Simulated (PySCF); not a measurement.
Gas-phase reaction: C₄H₆ (butadiene) + 2 C₂H₅OH ⇌ C₄H₁₀ (isobutane) + 2 CH₃CHO (ethanal)

Computed with PySCF and rigid-rotor harmonic-oscillator thermochemistry at 1 bar. The comparison is the NASA 1993 polynomial table, which mixes measured and estimated data. S°(298 K) at PBE0/def2-TZVP differs from the NASA 1993 table for C₂H₅OH (-11 J/mol/K); whether the harmonic model or the table's entry is off was not settled. † marks an energy on the PBE0/def2-TZVP geometry and frequencies; other levels use their own. MP2 freezes the core. All species are closed-shell singlets. B3LYP is the form with VWN-RPA correlation. No R ln 2 is added for the mirror-image form of C₂H₅OH. MP2 isn't extrapolated to the basis-set limit; its ΔH°(298 K) is -158.9 kJ in def2-SVP and -120.1 kJ in def2-TZVPP. The harmonic model lacks anharmonicity and excited electronic states, which grow with temperature; levels with a mode under 35 cm⁻¹ are left out. Internal rotation in C₄H₆ (butadiene), C₂H₅OH, C₄H₁₀ (isobutane), CH₃CHO (ethanal) is treated as a harmonic vibration of one conformer, which makes the entropy rough.

log10 K (1 bar standard state):

```
T (K)  table  B3LYP/def2-TZVP†  MP2/def2-TZVPP†  PBE/def2-SVP
-----  -----  ----------------  ---------------  ------------
600      8.4              10.2             10.5          12.5
800      6.0               7.6              7.9           9.4
1000     4.5               6.1              6.3           7.5
1200     3.5               5.1              5.2           6.3
1800     1.9               3.3              3.5           4.2
```
Ten kJ in ΔG° is worth 0.87 decades in K at 600 K and 0.29 at 1800 K.
